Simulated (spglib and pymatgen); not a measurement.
Space group Cc (No. 9); a = 11.0946 Å, b = 10.2432 Å, c = 8.9869 Å, α = γ = 90.00°, β = 90.50°

```tsv
atom	site	symmetry	x	y	z
Rb	4a	1	0.1024	0.3895	0.1740
Cd	4a	1	0.4997	0.4662	0.0000
H	4a	1	0.1790	0.6914	0.3220
H	4a	1	0.0391	0.6916	0.3208
I	4a	1	0.4091	0.2119	0.0054
I	4a	1	0.1609	0.0071	0.2513
I	4a	1	0.3265	0.6644	0.0057
O	4a	1	0.1084	0.6376	0.3483
```

Which lines does a powder of this crystal give with Cu Kα1 radiation (λ = 1.54056 Å)?

Simulated powder pattern, Cu Kα1, λ = 1.54056 Å (kinematic, ideal powder, no thermal factors, no anomalous dispersion; the 30 strongest lines at most, above 1 %, up to 2θ = 90°):

```
2θ (°)  d (Å)  I/Imax (%)             hkl
------  -----  ----------  --------------
11.75   7.526          91           (110)
15.39   5.753          20           (111)
19.74   4.493          36           (002)
22.97   3.868          14        (-1 1 2)
23.10   3.848          50           (112)
23.62   3.763          97           (220)
25.38   3.507         100        (-2 0 2)
25.59   3.478          55  (-2 2 1)+(310)
25.60   3.477          77           (202)
25.70   3.464          50           (221)
26.36   3.378          37           (022)
27.31   3.263          80           (130)
27.40   3.253          37        (-3 1 1)
27.55   3.235          42           (311)
30.88   2.893          19        (-2 2 2)
32.07   2.789          14        (-1 1 3)
32.66   2.740          25           (312)
34.66   2.586          23           (023)
36.45   2.463          38           (041)
40.10   2.247          31           (004)
41.07   2.196          42        (-3 3 2)
41.29   2.185          35           (332)
41.61   2.169          26           (510)
41.86   2.156          16        (-1 1 4)
41.98   2.150          28        (-4 2 2)
42.26   2.137          23           (422)
43.87   2.062          18           (242)
46.16   1.965          13           (151)
46.62   1.946          26     (043)+(512)
46.94   1.934          14        (-2 2 4)
```

Structure: Materials Project mp-634062, relaxed with DFT. Worked out with spglib and pymatgen to 0.01 Å.
